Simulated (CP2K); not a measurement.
Consider 2-borylpyrimidine at its PBE geometry (Å).

```xyz
12

B     2.4399   -0.2152   -0.2720
C     0.8920   -0.0789   -0.0996
N     0.1349   -1.2032   -0.2479
C    -1.1894   -1.0689   -0.0962
C    -1.7875    0.1577    0.2001
C    -0.9358    1.2556    0.3334
N     0.3929    1.1562    0.1881
H     3.1262    0.7542   -0.1496
H     2.9078   -1.2846   -0.5232
H    -1.7882   -1.9759   -0.2169
H    -2.8660    0.2527    0.3210
H    -1.3270    2.2504    0.5628
```

Method: CP2K XAS_TDP, all-electron GAPW, PBEh(45%), aug-cc-pVDZ, TDA, no relativity.

Question: Where do the C K-edge lines lie, and how strong are they?

Leading lines: C2 281.00 eV, C4 281.53 eV and C5 280.93 eV. The leading line of an atom is its first one with 35 % of the strongest within 2.5 eV of its lowest line over the strength cut. 

The first six lines of each atom with a strength over 0.0015:

| atom | energy (eV) | states | strength, one atom |
| --- | --- | --- | --- |
| C2 (bonded to B and 2 N) | 281.00 | 1 | 0.0388 |
|  | 284.26 | 1 | 0.0259 |
|  | 287.32 | 1 | 0.0022 |
|  | 288.28 | 1 | 0.0070 |
|  | 288.49 | 1 | 0.0086 |
|  | 289.10 | 1 | 0.0027 |
| C4 (bonded to C, N and H), 2 alike | 281.53 | 1 | 0.0580 |
|  | 285.58 | 1 | 0.0122 |
|  | 286.12 | 1 | 0.0027 |
|  | 286.68 | 1 | 0.0033 |
|  | 287.21 | 1 | 0.0044 |
|  | 287.41 | 1 | 0.0026 |
| C5 (bonded to 2 C and H) | 280.93 | 1 | 0.0462 |
|  | 284.62 | 1 | 0.0130 |
|  | 285.04 | 1 | 0.0095 |
|  | 286.06 | 1 | 0.0043 |
|  | 286.41 | 1 | 0.0020 |
|  | 287.05 | 1 | 0.0016 |

Lines are vertical, at one geometry, with no vibrational structure. Without a correction of the core level, line positions, and the gaps between valence and Rydberg lines, follow the share of exact exchange. At this level such K lines come out 3 to 6 eV under measured ones. These values hold no scalar relativity, about 0.1 eV for C 1s. Rydberg lines, and the discretised continuum above threshold, depend on the basis and the box.

Cost of the run (CP2K, core-level spectrum, PBEh(45%), all-electron, C4H5BN2, 12 atoms, basis aug-cc-pVDZ): 94 s of wall time on 2 threads of Arm Neoverse V2, shared host.

[Banner, clock and machine lines of the logs are left out without a mark of their own.]

[Logs are printed without paths, hosts, clocks, repeated set-up lines and the standing remarks that a program may print on its own settings, such as how far it seeks lower states.]

[Hosts, paths, dates, database ids (printed as entryN), source tags and the programs' standing remarks are cut or masked in the printed files.]
